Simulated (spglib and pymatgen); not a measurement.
Simulated powder pattern, Co Kα, λ = 1.79026 Å (kinematic, ideal powder, no thermal factors, no anomalous dispersion; the 14 strongest lines at most, above 1 %, up to 2θ = 90°):

```
2θ (°)  I/Imax (%)
------  ----------
18.02          3.4
34.90          1.1
36.50          100
42.40           23
46.42         10.0
56.04          3.7
61.52           49
64.67          1.8
73.69           38
77.56          8.1
80.42          1.0
```

Task: To which candidate does the pattern belong?
A. Y2Mn2O7, Fd-3m, origin choice 1 (No. 227), a = b = c = 9.9013 Å, α = β = γ = 90.00°
B. YRhO3, Pnma (No. 62), a = 5.7587 Å, b = 7.5805 Å, c = 5.2268 Å, α = β = γ = 90.00°
C. YCrO3, Pnma (No. 62), a = 5.5396 Å, b = 7.5499 Å, c = 5.2454 Å, α = β = γ = 90.00°
D. Y3MnB7, Cmcm (No. 63), a = 3.4421 Å, b = 15.7521 Å, c = 9.3254 Å, α = β = γ = 90.00°

Result: A, Y2Mn2O7, Fd-3m, origin choice 1 (No. 227), a = b = c = 9.9013 Å, α = β = γ = 90.00°

Other candidates: Y3MnB7, DFT-relaxed, Materials Project mp-1192224; YCrO3, DFT-relaxed, Materials Project mp-18725; YRhO3, DFT-relaxed, Materials Project mp-1207629.

Coordinates from mp-18831 of the Materials Project (computed, not measured). Worked out with spglib and pymatgen to 0.01 Å.
